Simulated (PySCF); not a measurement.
Gas-phase reaction: 2 Al + 4 HCl ⇌ 2 AlHCl₂ + H₂

Energies from PySCF, thermal terms from the rigid-rotor harmonic-oscillator model, ideal gas at 1 bar. † marks an energy on the PBE0/def2-TZVP geometry and frequencies; other levels use their own. MP2 freezes the core. 6-31G* has spherical d functions here. Open shells (unrestricted): Al (multiplicity 2, electronic degeneracy 6); the rest are closed-shell singlets. Spin-orbit splitting is ignored; it lowers the true energy and changes the entropy of Al. AlHCl₂: computed as isolated molecules; such fragments, hydroxides, amides, oligomers or adducts are transient or little studied in the gas. MP2 isn't extrapolated to the basis-set limit; its ΔH°(298 K) is -1025.8 kJ in def2-SVP and -1035.5 kJ in def2-TZVPP. The harmonic model lacks anharmonicity and excited electronic states, which grow with temperature; levels with a mode under 35 cm⁻¹ are left out.

ΔH° and ΔS° at 298 K: HF/6-31G* -954 kJ, -372 J/K; MP2/def2-SVP† -1026 kJ, -369 J/K; MP2/def2-TZVPP† -1035 kJ, -369 J/K; PBE0/def2-QZVP† -985 kJ, -369 J/K; r2SCAN/def2-TZVP† -1054 kJ, -369 J/K; ωB97M-V/def2-TZVP† -1033 kJ, -369 J/K.

**Question.** With the heat capacities included, give log10 K (1 bar) at 600, 1200, 1600, 2000, 2500 K from HF/6-31G*, MP2/def2-SVP†, MP2/def2-TZVPP†, PBE0/def2-QZVP†, r2SCAN/def2-TZVP†, ωB97M-V/def2-TZVP†.

**Answer.** 
| T (K) | HF/6-31G* | MP2/def2-SVP† | MP2/def2-TZVPP† | PBE0/def2-QZVP† | r2SCAN/def2-TZVP† | ωB97M-V/def2-TZVP† |
|---|---|---|---|---|---|---|
| 600 | 63.6 | 70.0 | 70.9 | 66.5 | 72.5 | 70.6 |
| 1200 | 22.3 | 25.6 | 26.1 | 23.9 | 26.9 | 25.9 |
| 1600 | 12.1 | 14.6 | 14.9 | 13.3 | 15.6 | 14.9 |
| 2000 | 6.0 | 8.1 | 8.3 | 7.0 | 8.8 | 8.3 |
| 2500 | 1.2 | 2.9 | 3.1 | 2.0 | 3.5 | 3.0 |
